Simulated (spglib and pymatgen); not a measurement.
# H₂: a form to analyse

This cell was written in a non-standard basis with a shifted origin.

```
CELL_PARAMETERS angstrom
      0.00000    -5.13381     4.14182
      0.00000     0.00000    -4.14182
      2.62348    -2.56691    -4.14182
ATOMIC_POSITIONS crystal
  H  0.97975 0.85921 0.89335
  H  0.38635 0.76581 0.89335
  H  0.47975 0.99623 0.89335
  H  0.88635 0.90283 0.89335
```

Task: Reduce this cell to its standard setting and name the space group.

Result: Orthorhombic, point group mmm, Pearson symbol oS8; the primitive cell holds 4 atoms. Sites, in one of the equivalent choices of origin:

Space group Cmce (No. 64); a = 5.2470 Å, b = 5.1338 Å, c = 4.1418 Å, α = β = γ = 90.00°

```tsv
atom	site	symmetry	x	y	z
H	8f	m..	0.0000	0.0467	0.0685
```

The structure is the DFT-relaxed one (GGA, GGA+U or r2SCAN) of Materials Project entry mp-973783. By spglib and pymatgen, symprec 0.01 Å.
